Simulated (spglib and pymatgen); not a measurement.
SmIn2Ir: a form to analyse

The cell below is in an arbitrary setting: basis, origin, orientation and order of atoms are not standard.

```xyz
8
Lattice="-3.9882 8.7269 -3.7805 -3.8164 -8.7523 -2.1112 1.1311 -3.9170 3.8311" Properties=species:S:1:pos:R:3 pbc="T T T"
In    -3.3063    -1.5344     0.2667
In    -3.9586    -0.5415    -2.6789
In    -0.6448     0.0379     1.0885
In    -6.6202    -2.1138    -3.5007
Ir    -0.2834    -4.4509     2.2816
Ir    -2.9933    -6.3519    -0.9133
Sm    -4.1514    -3.8178    -2.0111
Sm    -3.1135     1.7419    -0.4011
```

**Question.** What is the symmetry of this crystal? Give space group, standard cell and sites.

**Answer.** Orthorhombic, point group mmm, Pearson symbol oS16; the primitive cell holds 8 atoms. Sites, in one of the equivalent choices of origin:

Space group Cmcm (No. 63); a = 4.3409 Å, b = 10.3129 Å, c = 8.0203 Å, α = 90.00°, β = 90.00°, γ = 90.00°

```csv
atom,site,symmetry,x,y,z
Sm,4c,m2m,0.0000,0.0700,0.7500
In,8f,m..,0.0000,0.6447,0.0506
Ir,4c,m2m,0.0000,0.2204,0.2500
```

Coordinates from mp-21853 of the Materials Project (computed, not measured). Worked out with spglib and pymatgen to 0.01 Å.
